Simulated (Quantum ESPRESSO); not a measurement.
Output of a Quantum ESPRESSO run (abridged):

```
     file K.pbe-spn-kjpaw_psl.1.0.0.UPF: wavefunction(s)  3S renormalized
     Message from routine setup:
     using ibrav=0 with symmetry is DISCOURAGED, use correct ibrav instead
     G-vector sticks info
     --------------------
     sticks:   dense  smooth     PW     G-vecs:    dense   smooth      PW
     Sum        2239    1125    333                67027    23767    3805

     bravais-lattice index     =            0
     lattice parameter (alat)  =       8.6410  a.u.
     unit-cell volume          =     496.6705 (a.u.)^3
     number of atoms/cell      =            1
     number of atomic types    =            1
     number of electrons       =         9.00
     number of Kohn-Sham states=            9
     kinetic-energy cutoff     =      50.0000  Ry
     charge density cutoff     =     400.0000  Ry
     scf convergence threshold =      1.0E-09
     mixing beta               =       0.3000
     number of iterations used =            8  plain     mixing
     Exchange-correlation= SLA  PW   PBX  PBC
                           (   1   4   3   4   0   0   0)

     crystal axes: (cart. coord. in units of alat)
               a(1) = (  -0.577350   0.577350   0.577350 )
               a(2) = (   0.577350  -0.577350   0.577350 )
               a(3) = (   0.577350   0.577350  -0.577350 )

     reciprocal axes: (cart. coord. in units 2 pi/alat)
               b(1) = (  0.000000  0.866025  0.866025 )
               b(2) = (  0.866025  0.000000  0.866025 )
               b(3) = (  0.866025  0.866025  0.000000 )

     ./K.pbe-spn-kjpaw_psl.1.0.0.UPF
     Pseudo is Projector augmented-wave + core cor, Zval =  9.0
     Shape of augmentation charge: PSQ
     Using radial grid of 1165 points,  6 beta functions with:
     Q(r) pseudized with 0 coefficients

     atomic species   valence    mass     pseudopotential
     K                 9.00    39.09830     K ( 1.00)

     48 Sym. Ops., with inversion, found

   Cartesian axes

     site n.     atom                  positions (alat units)
         1        K      tau(   1) = (   0.0000000   0.0000000   0.0000000  )

     number of k points=    35  Gaussian smearing, width (Ry)=  0.0100
                       cart. coord. in units 2pi/alat
        k(    1) = (   0.0000000   0.0000000   0.0000000), wk =   0.0027435
        k(    2) = (   0.0962250   0.0962250   0.0000000), wk =   0.0329218
        k(    3) = (   0.1924501   0.1924501   0.0000000), wk =   0.0329218
   [... 32 lines left out ...]

     Dense  grid:    67027 G-vectors     FFT dimensions: (  60,  60,  60)

     Smooth grid:    23767 G-vectors     FFT dimensions: (  40,  40,  40)

     Initial potential from superposition of free atoms

     starting charge       8.9812, renormalised to       9.0000

     Self-consistent Calculation

     iteration #  1     ecut=    50.00 Ry     beta= 0.30
     Davidson diagonalization with overlap
     ethr =  1.00E-02,  avg # of iterations =  7.3

     Threshold (ethr) on eigenvalues was too large:
     Diagonalizing with lowered threshold

     Davidson diagonalization with overlap
     c_bands:  1 eigenvalues not converged
     c_bands:  1 eigenvalues not converged
     ethr =  1.41E-05,  avg # of iterations = 10.1

     total energy              =    -113.01101803 Ry
     estimated scf accuracy    <       0.00124588 Ry

     iteration #  2     ecut=    50.00 Ry     beta= 0.30
     Davidson diagonalization with overlap
     ethr =  1.38E-05,  avg # of iterations =  1.2

     total energy              =    -113.01095834 Ry
     estimated scf accuracy    <       0.00045759 Ry

     iteration #  3     ecut=    50.00 Ry     beta= 0.30
     Davidson diagonalization with overlap
     ethr =  5.08E-06,  avg # of iterations =  2.9

     total energy              =    -113.01102027 Ry
     estimated scf accuracy    <       0.00004363 Ry

   [... 3 blocks of this kind left out ...]

     iteration #  7     ecut=    50.00 Ry     beta= 0.30
     Davidson diagonalization with overlap
     ethr =  6.48E-11,  avg # of iterations =  2.5

     total energy              =    -113.01102457 Ry
     estimated scf accuracy    <          6.1E-09 Ry

     iteration #  8     ecut=    50.00 Ry     beta= 0.30
     Davidson diagonalization with overlap
     ethr =  6.48E-11,  avg # of iterations =  1.3

     End of self-consistent calculation

          k = 0.0000 0.0000 0.0000 (  3043 PWs)   bands (ev):

   -30.3350 -13.7861 -13.7861 -13.7861  -0.3593   6.0806   6.0806   6.0806
     6.9766

          k = 0.0962 0.0962 0.0000 (  2972 PWs)   bands (ev):

   -30.3345 -13.7940 -13.7886 -13.7860  -0.2063   5.8283   5.8911   6.2010
     6.7672

   [... 33 blocks of this kind left out ...]

     the Fermi energy is     1.8087 ev

!    total energy              =    -113.01102459 Ry
     estimated scf accuracy    <          5.1E-10 Ry
     smearing contrib. (-TS)   =      -0.00044127 Ry
     internal energy E=F+TS    =    -113.01058332 Ry

     The total energy is F=E-TS. E is the sum of the following terms:
     one-electron contribution =     -36.00289273 Ry
     hartree contribution      =      19.12173685 Ry
     xc contribution           =     -11.16581276 Ry
     ewald contribution        =     -29.54351362 Ry
     one-center paw contrib.   =     -55.42010106 Ry

     convergence has been achieved in   8 iterations

     Forces acting on atoms (cartesian axes, Ry/au):

     atom    1 type  1   force =     0.00000000    0.00000000    0.00000000

     Total force =     0.000000     Total SCF correction =     0.000000

          total   stress  (Ry/bohr**3)                   (kbar)     P=       -0.75
  -0.00000508  -0.00000000  -0.00000000           -0.75       -0.00       -0.00
  -0.00000000  -0.00000508  -0.00000000           -0.00       -0.75       -0.00
  -0.00000000  -0.00000000  -0.00000508           -0.00       -0.00       -0.75

   JOB DONE.
```

**Question.** Reconstruct the input of this run.

**Answer.** Other spellings and defaults could give the same log, and not every line can be read from it. The input that was run (DFT, PBE, plane waves, SSSP 1.1.2 efficiency (PBE) pseudopotentials):

```fortran
&CONTROL
   calculation = 'scf'
   prefix = 'K'
   outdir = './out'
   pseudo_dir = './'
   tprnfor = .true.
   tstress = .true.
/
&SYSTEM
   ibrav = 0
   nat = 1
   ntyp = 1
   ecutwfc = 50
   ecutrho = 400
   occupations = 'smearing'
   smearing = 'gauss'
   degauss = 0.0099958
/
&ELECTRONS
   conv_thr = 1.0d-9
   mixing_beta = 0.3
/
ATOMIC_SPECIES
K     39.0983  K.pbe-spn-kjpaw_psl.1.0.0.UPF
CELL_PARAMETERS {angstrom}
  -2.64000000     2.64000000     2.64000000
   2.64000000    -2.64000000     2.64000000
   2.64000000     2.64000000    -2.64000000
ATOMIC_POSITIONS {crystal}
K     0.00000000    0.00000000    0.00000000
K_POINTS {automatic}
9 9 9  0 0 0
```

The starting cell has typed, rounded lattice constants, without a prior relaxation at this level.
